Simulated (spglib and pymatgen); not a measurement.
Space group P4/mmm (No. 123); a = 3.523 Å, b = 3.523 Å, c = 7.073 Å, α = 90.00°, β = 90.00°, γ = 90.00°

```tsv
atom	site	symmetry	x	y	z
Al	1a	4/mmm	0.0000	0.0000	0.0000
Co	1b	4/mmm	0.0000	0.0000	0.5000
Ni	1c	4/mmm	0.5000	0.5000	0.0000
Ni	1d	4/mmm	0.5000	0.5000	0.5000
Ni	4i	2mm.	0.0000	0.5000	0.2562
```

Task: List the strongest reflections for Fe Kα radiation (λ = 1.93735 Å).

Result: Simulated powder pattern, Fe Kα, λ = 1.93735 Å (kinematic, ideal powder, no thermal factors, no anomalous dispersion; the 30 strongest lines at most, above 1 %, up to 2θ = 90°):

| 2θ (°) | I/Imax (%) | hkl |
|---|---|---|
| 15.74 | 5.6 | (001) |
| 31.92 | 1.8 | (100) |
| 35.78 | 2.0 | (101) |
| 45.68 | 1.4 | (102) |
| 56.80 | 100 | (112) |
| 66.44 | 15 | (004) |
| 66.73 | 31 | (200) |
| 68.90 | 1.0 | (113) |

The structure is the DFT-relaxed one (GGA, GGA+U or r2SCAN) of Materials Project entry mp-1228972. (spglib and pymatgen; tolerance 0.01 Å.)
